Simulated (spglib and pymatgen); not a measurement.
The cell below is in an arbitrary setting: basis, origin, orientation and order of atoms are not standard.

```xyz
20
Lattice="1.9583 15.0173 -1.9130 3.8503 0.4553 7.5156 2.0895 -15.5228 2.0880" Properties=species:S:1:pos:R:3 pbc="T T T"
Eu     2.1026    -0.9504     1.4777
Eu     4.6020     2.6637     1.7366
Eu     3.3295     9.3756     2.9295
Eu     4.9074    -9.7504     6.4408
Eu     3.1553    -8.7504     2.2263
Eu     4.3312     1.8238     5.5751
Eu     1.6421    -4.8018     1.0040
Eu     3.8706    -2.0276     5.1014
S      5.4599    10.4663     4.4350
S      4.2116     0.0019     3.0779
S      2.4978     3.0109     3.7795
S      5.0848     7.0322     3.1907
S      4.6686     4.7436     6.2054
S      1.8500    12.5350    -1.3524
S      2.8468     5.0071     1.4755
S      2.4717     1.5730     0.2312
S      3.4754    -5.9889     2.7997
S      3.7199    12.0374     1.5883
S      5.1550    -7.2663     7.8894
S      6.0815    -0.4957     6.0186
```

Determine the space group and list the independent atoms.

Orthorhombic, point group mmm, Pearson symbol oP20; the primitive cell holds 20 atoms. Sites, in one of the equivalent choices of origin:

Space group Pnma (No. 62); a = 7.4058 Å, b = 4.0829 Å, c = 15.2648 Å, α = β = γ = 90.00°

| atom | site | symmetry | x | y | z |
|---|---|---|---|---|---|
| Eu | 4c | .m. | 0.2701 | 0.2500 | 0.0422 |
| Eu | 4c | .m. | 0.1409 | 0.2500 | 0.7940 |
| S | 4c | .m. | 0.0066 | 0.2500 | 0.6081 |
| S | 4c | .m. | 0.1462 | 0.2500 | 0.2181 |
| S | 4c | .m. | 0.3715 | 0.2500 | 0.4324 |

Structure: Materials Project mp-1106110, relaxed with DFT. Worked out with spglib and pymatgen to 0.01 Å.
